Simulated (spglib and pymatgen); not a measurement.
**CeAl6Pd in P4/mmm**

Space group P4/mmm (No. 123); a = b = 4.2869 Å, c = 8.3319 Å, α = β = γ = 90.00°

```
atom  site  symmetry       x       y       z
----  ----  --------  ------  ------  ------
Ce      1b     4/mmm  0.0000  0.0000  0.5000
Al      2h       4mm  0.5000  0.5000  0.3520
Al      4i      2mm.  0.0000  0.5000  0.1677
Pd      1a     4/mmm  0.0000  0.0000  0.0000
```

In a 2×2×2 supercell of the conventional cell, repeated periodically, the Ce atom at (0.0000, 0.0000, 0.5000) of the first cell is removed; no atom relaxes.

Question: Give the symmetry of the changed crystal and its independent sites.

Answer: Tetragonal, point group 4/mmm (order 16, from 16), Pearson symbol tP63. Sites in one of the equivalent settings:

Space group P4/mmm (No. 123); a = 8.574 Å, b = 8.574 Å, c = 16.664 Å, α = 90.00°, β = 90.00°, γ = 90.00°

```tsv
atom	site	symmetry	x	y	z
Ce	1b	4/mmm	0.0000	0.0000	0.5000
Ce	2f	mmm.	0.0000	0.5000	0.0000
Ce	2e	mmm.	0.0000	0.5000	0.5000
Ce	1c	4/mmm	0.5000	0.5000	0.0000
Ce	1d	4/mmm	0.5000	0.5000	0.5000
Al	8r	..m	0.2500	0.2500	0.0740
Al	8r	..m	0.2500	0.2500	0.4260
Al	8s	.m.	0.0000	0.2500	0.1662
Al	8s	.m.	0.0000	0.2500	0.3338
Al	8t	.m.	0.2500	0.5000	0.1662
Al	8t	.m.	0.2500	0.5000	0.3338
Pd	2g	4mm	0.0000	0.0000	0.2500
Pd	4i	2mm.	0.0000	0.5000	0.2500
Pd	2h	4mm	0.5000	0.5000	0.2500
```

Coordinates from mp-1213784 of the Materials Project (computed, not measured). Analysis: spglib and pymatgen, 0.01 Å.
